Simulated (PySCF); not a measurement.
Gas-phase reaction: HCHO (formaldehyde) + CH₃CHO (ethanal) = CO₂ + C₂H₆

Computed with PySCF and rigid-rotor harmonic-oscillator thermochemistry at 1 bar. The comparison is the NASA 1993 polynomial table, which mixes measured and estimated data. † marks an energy on the PBE0/def2-TZVP geometry and frequencies. CCSD(T) freezes the core. All species are closed-shell singlets. CCSD(T) isn't extrapolated to the basis-set limit; its ΔH°(298 K) is -210.9 kJ in def2-SVP and -203.6 kJ in def2-TZVPP. The harmonic model lacks anharmonicity and excited electronic states, which grow with temperature; levels with a mode under 35 cm⁻¹ are left out. Internal rotation in CH₃CHO (ethanal), C₂H₆ is treated as a harmonic vibration of one conformer, which makes the entropy rough.

log10 K (1 bar standard state):

```json
[
 {"T (K)": "500", "table": "19.1", "CCSD(T)/def2-SVP†": "20.0", "HF/def2-TZVP†": "18.8", "M06-2X/def2-TZVP†": "19.4", "PBE/def2-TZVP†": "20.1"},
 {"T (K)": "1400", "table": "5.5", "CCSD(T)/def2-SVP†": "5.8", "HF/def2-TZVP†": "5.4", "M06-2X/def2-TZVP†": "5.6", "PBE/def2-TZVP†": "5.9"},
 {"T (K)": "1800", "table": "3.9", "CCSD(T)/def2-SVP†": "4.1", "HF/def2-TZVP†": "3.7", "M06-2X/def2-TZVP†": "3.9", "PBE/def2-TZVP†": "4.1"},
 {"T (K)": "2000", "table": "3.3", "CCSD(T)/def2-SVP†": "3.5", "HF/def2-TZVP†": "3.2", "M06-2X/def2-TZVP†": "3.3", "PBE/def2-TZVP†": "3.5"},
 {"T (K)": "2500", "table": "2.3", "CCSD(T)/def2-SVP†": "2.4", "HF/def2-TZVP†": "2.1", "M06-2X/def2-TZVP†": "2.3", "PBE/def2-TZVP†": "2.4"}
]
```
Ten kJ in ΔG° is worth 1.04 decades in K at 500 K and 0.21 at 2500 K.
